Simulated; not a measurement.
Starting geometry of a relaxation: [Al(Me)2(NH3)]+ (intended: bonds 2 Al–C, 1 Al–N, 6 C–H, 3 H–N), torsions set: C2-Al1-C6-H7 = -60 deg, C2-Al1-N10-H11 = 180 deg.

```xyz
13

Al     0.0084     0.4292     0.1178
C      1.4885     1.0667    -1.0032
H      2.4036     0.4789    -0.8551
H      1.7429     2.1106    -0.7889
H      1.2473     1.0171    -2.0741
C     -1.4503     0.5689     1.4253
H     -1.0993     0.9239     2.4041
H     -1.9463    -0.3925     1.5918
H     -2.2343     1.2622     1.0927
N     -0.0298    -1.5813    -0.4082
H     -0.7634    -2.0866     0.0947
H      0.8464    -2.0648    -0.1930
H     -0.2135    -1.7321    -1.4038
```
Charge +1, spin multiplicity 1.

Calculation: PBE/def2-TZVP, restricted as run.

After 33 energy evaluations the energy has fallen by 2.69 kcal/mol and the intended bonds are there. The end point (C1): minimum. The set torsions now read -4, -155°.

Final geometry:
```xyz
13

Al     0.0223     0.2671     0.0864
C      1.4738     1.0975    -0.8783
H      2.4145     0.5336    -0.7735
H      1.6544     2.1192    -0.5145
H      1.2561     1.1644    -1.9568
C     -1.3204     0.6001     1.4329
H     -1.2180     1.6124     1.8496
H     -1.2506    -0.1145     2.2687
H     -2.3382     0.5142     1.0186
N     -0.1539    -1.6647    -0.5452
H     -1.0980    -2.0492    -0.4079
H      0.4820    -2.2970    -0.0389
H      0.0761    -1.7829    -1.5411
```

Bonds are judged by distance (1.2 times the sum of covalent radii, 1.32 for bridging hydrogen, 1.5 where pieces are held stiffly; atoms across a flat four-ring of two O, N, S or halogen bridges, and doubly bridged s-block atoms, are not joined).
